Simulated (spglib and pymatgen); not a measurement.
```cif
data_Co4S12Ta18
_chemical_formula_sum 'Ta18 Co4 S12'
_space_group_name_H-M_alt 'P-62m'
_space_group_IT_number 189
_space_group_name_Hall 'P -6 -2'
_cell_length_a 10.31426
_cell_length_b 10.31426
_cell_length_c 6.58501
_cell_angle_alpha 90.000
_cell_angle_beta 90.000
_cell_angle_gamma 120.000
loop_
_atom_site_label
_atom_site_type_symbol
_atom_site_symmetry_multiplicity
_atom_site_Wyckoff_symbol
_atom_site_fract_x
_atom_site_fract_y
_atom_site_fract_z
_atom_site_occupancy
Ta1 Ta 6 k 0.26037 0.45267 0.50000 1
Ta2 Ta 6 j 0.25945 0.47226 0.00000 1
Ta3 Ta 6 i 0.54335 0.54335 0.24912 1
Co1 Co 4 h 0.33333 0.66667 0.27994 1
S1 S 6 i 0.29729 0.29729 0.23835 1
S2 S 3 g 0.72634 0.72634 0.50000 1
S3 S 3 f 0.00000 0.27475 0.00000 1
```

Problem. Which lines does a powder of this crystal give with Cu Kα radiation (λ = 1.54184 Å)?

Solution. Simulated powder pattern, Cu Kα, λ = 1.54184 Å (kinematic, ideal powder, no thermal factors, no anomalous dispersion; the 30 strongest lines at most, above 1 %, up to 2θ = 90°):

| 2θ (°) | I/Imax (%) | hkl |
|---|---|---|
| 9.90 | 100 | (1 0 -1 0) |
| 26.40 | 8.9 | (2 1 -3 0) |
| 27.08 | 3.0 | (0002) |
| 30.01 | 2.8 | (3 0 -3 0) |
| 32.26 | 4.7 | (1 1 -2 2) |
| 33.82 | 34 | (2 0 -2 2) |
| 34.79 | 5.8 | (2 2 -4 0) |
| 36.26 | 34 | (3 1 -4 0) |
| 38.18 | 55 | (2 1 -3 2) |
| 40.39 | 22 | (4 0 -4 0) |
| 40.86 | 10 | (3 0 -3 2) |
| 44.64 | 21 | (2 2 -4 2) |
| 49.31 | 3.6 | (4 0 -4 2) |
| 53.29 | 4.4 | (3 3 -6 0) |
| 54.72 | 3.8 | (4 1 -5 2) |
| 55.85 | 8.4 | (0004) |
| 57.44 | 6.2 | (5 1 -6 0) |
| 60.78 | 9.4 | (3 3 -6 2) |
| 61.76 | 8.2 | (4 2 -6 2) |
| 63.33 | 3.0 | (4 3 -7 0) |
| 64.63 | 12 | (5 1 -6 2) |
| 65.23 | 2.8 | (5 2 -7 0) |
| 68.42 | 11 | (3 1 -4 4) |
| 71.15 | 8.8 | (4 0 -4 4) |
| 71.98 | 2.9 | (5 2 -7 2) |
| 74.33 | 4.0 | (5 3 -8 0)+(7 0 -7 0) |
| 75.54 | 6.4 | (6 1 -7 2) |
| 80.77 | 2.9 | (5 3 -8 2)+(7 0 -7 2) |
| 81.32 | 4.0 | (7 1 -8 0) |
| 84.28 | 4.1 | (5 1 -6 4) |

Structure: Materials Project mp-29580, relaxed with DFT. (spglib and pymatgen; tolerance 0.01 Å.)
